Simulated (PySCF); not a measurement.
Gas-phase reaction: GeH3F + GeHF3 → 2 GeH2 + 4 F

Energies from PySCF, thermal terms from the rigid-rotor harmonic-oscillator model, ideal gas at 1 bar. † marks an energy on the PBE0/def2-TZVP geometry and frequencies; other levels use their own. 6-31G* has spherical d functions here. Open shells (unrestricted): F (multiplicity 2, electronic degeneracy 6); the rest are closed-shell singlets. Spin-orbit splitting is ignored; it lowers the true energy and changes the entropy of F. B3LYP is the form with VWN-RPA correlation. Ge: all electrons, no relativistic terms. GeHF3, GeH2: computed as isolated molecules; such fragments, hydroxides, amides, oligomers or adducts are transient or little studied in the gas. The harmonic model lacks anharmonicity and excited electronic states, which grow with temperature; levels with a mode under 35 cm⁻¹ are left out.

ΔH° and ΔS° at 298 K: B3LYP/6-31G* 1854 kJ, 536 J/K; B3LYP/def2-TZVP† 1876 kJ, 536 J/K; BLYP/def2-TZVP† 1894 kJ, 536 J/K.

Task: With the heat capacities included, give log10 K (1 bar) at 500, 600, 1000, 1400, 1600 K from B3LYP/6-31G*, B3LYP/def2-TZVP†, BLYP/def2-TZVP†.

Result: 
| T (K) | B3LYP/6-31G* | B3LYP/def2-TZVP† | BLYP/def2-TZVP† |
|---|---|---|---|
| 500 | -165.5 | -167.8 | -169.8 |
| 600 | -133.2 | -135.1 | -136.7 |
| 1000 | -68.5 | -69.7 | -70.6 |
| 1400 | -40.8 | -41.7 | -42.4 |
| 1600 | -32.2 | -32.9 | -33.5 |
